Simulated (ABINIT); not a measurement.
An input for ABINIT 10.8.3 (PtSe2 (P-3m1)):

```
acell 3*1.0 Angstrom
rprim 
  3.717306547987 0.000000000003 0.000000000000
  -1.858653273996 3.219281904210 0.000000000000
  0.000000000000 0.000000000000 5.820074020000
ntypat 2
znucl 78 34
natom 3
typat 1 2 2
xred 
  0.000000000000 0.000000000000 0.000000000000
  0.666666666667 0.333333333333 0.774611840000
  0.333333333333 0.666666666667 0.225388160000
pp_dirpath "pseudos"
pseudos "Pt.upf, Se.upf"
ecut 48
ngkpt 3 3 2
nshiftk 1
shiftk 0 0 0
kptopt 1
chksymbreak 0
istwfk *1
occopt 1
irdwfk 1
optdriver 3
nband 215
ecuteps 6
inclvkb 2
awtr 1
symchi 1
gwcalctyp 10
mbpt_sciss 0.883 eV
nqptdm 1
qptdm 
  0 0 0
indata_prefix "in"
outdata_prefix "out"
tmpdata_prefix "tmp"
```

```sh
OMP_NUM_THREADS=1 mpirun -n 4 abinit run.abi > log
```

Question: How long will it take on 4 MPI ranks of Arm Neoverse V1, shared host, and how much memory?

It took 51 s; on shared hardware allow 25 s to 1.7 min. Peak host memory was 1.5 GiB.

[Paths, hosts, dates, memory and timing lines, banners, echoed tables and standing remarks are left out of the program output.]

[Logs are printed without paths, hosts, clocks, repeated set-up lines and the standing remarks that a program may print on its own settings, such as how far it seeks lower states.]

[Runs of the session that timed out or met a known fault of the program may be left out.]

[Hosts, paths, dates, database ids (printed as entryN), source tags and the programs' standing remarks are cut or masked in the printed files.]

[G0W0 gaps are taken among the corrected bands and points alone; a level outside them can change the order at an edge.]

[Where the unnamed code stands beside ABINIT at settings called matched, ABINIT's density can come from a denser mesh and the files from another edition; pairs whose starting gaps differed by over 0.03 eV were left out, so agreement reads better than it is.]
